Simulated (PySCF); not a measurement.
Gas-phase reaction: 6 SiH2F → 4 SiH2 + H2 + 2 SiHF3

Method: PySCF energies (xtb for GFN2) plus ideal-gas RRHO corrections (1 bar). † marks an energy on the PBE0/def2-TZVP geometry and frequencies; other levels use their own. MP2 and CCSD(T) freeze the core. Open shells (unrestricted): SiH2F (multiplicity 2); the rest are closed-shell singlets. GFN2 has no spin-polarisation term. SiH2F: computed as isolated molecules; such fragments, hydroxides, amides, oligomers or adducts are transient or little studied in the gas. MP2 isn't extrapolated to the basis-set limit. CCSD(T) isn't extrapolated to the basis-set limit.

| level | ΔH°(298 K), kJ |
|---|---|
| BLYP/def2-TZVP† | -184 |
| CCSD(T)/def2-TZVPP† | -245 |
| GFN2-xTB | -156 |
| MP2/def2-SVP† | (withheld) |
| MP2/def2-TZVPP† | -178 |
| r2SCAN/def2-TZVP† | (withheld) |
| ωB97X-V/def2-TZVP† | (withheld) |

Task: Some entries are withheld; supply them.

Result: 
- MP2/def2-SVP†, ΔH°(298 K), kJ: -170
- r2SCAN/def2-TZVP†, ΔH°(298 K), kJ: -74
- ωB97X-V/def2-TZVP†, ΔH°(298 K), kJ: -191
